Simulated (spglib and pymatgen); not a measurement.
Total pair distribution g(r) of the ideal crystal, all pairs weighted alike, broadened by a Gaussian of σ = 0.08 Å:

| r (Å) | g(r) |
|---|---|
| 2.7 | 0.00 |
| 2.8 | 0.05 |
| 2.9 | 0.77 |
| 3.0 | 2.63 |
| 3.1 | 3.16 |
| 3.2 | 2.29 |
| 3.3 | 0.57 |
| 3.4 | 0.03 |
| 3.5 | 0.00 |
| 3.6 | 0.00 |
| 3.7 | 0.00 |
| 3.8 | 0.00 |
| 3.9 | 0.00 |
| 4.0 | 0.01 |
| 4.1 | 0.22 |
| 4.2 | 1.91 |
| 4.3 | 5.41 |
| 4.4 | 6.71 |
| 4.5 | 3.80 |
| 4.6 | 0.87 |
| 4.7 | 0.06 |
| 4.8 | 0.00 |
| 4.9 | 0.00 |
| 5.0 | 0.00 |
| 5.1 | 0.01 |
| 5.2 | 0.25 |
| 5.3 | 1.50 |
| 5.4 | 1.91 |
| 5.5 | 0.51 |
| 5.6 | 0.03 |
| 5.7 | 0.00 |
| 5.8 | 0.00 |
| 5.9 | 0.05 |
| 6.0 | 0.36 |

Q: Pick the candidate that matches the pair distribution.
A. Cs2NaYCl6, Fm-3m (No. 225), a = b = c = 10.9136 Å, α = β = γ = 90.00°
B. Cs2NaYI6, Fm-3m (No. 225), a = b = c = 12.3966 Å, α = β = γ = 90.00°
C. Cs2LiYI6, Fm-3m (No. 225), a = b = c = 11.9803 Å, α = β = γ = 90.00°
D. Cs2NaYF6, Fm-3m (No. 225), a = b = c = 9.2014 Å, α = β = γ = 90.00°

A: B, Cs2NaYI6, Fm-3m (No. 225), a = b = c = 12.3966 Å, α = β = γ = 90.00°

Other candidates: Cs2NaYCl6, DFT-relaxed, Materials Project mp-23120; Cs2NaYF6, DFT-relaxed, Materials Project mp-13925; Cs2LiYI6, DFT-relaxed, Materials Project mp-1112663.

Structure: Materials Project mp-1112137, relaxed with DFT. Analysis: spglib and pymatgen, 0.01 Å.
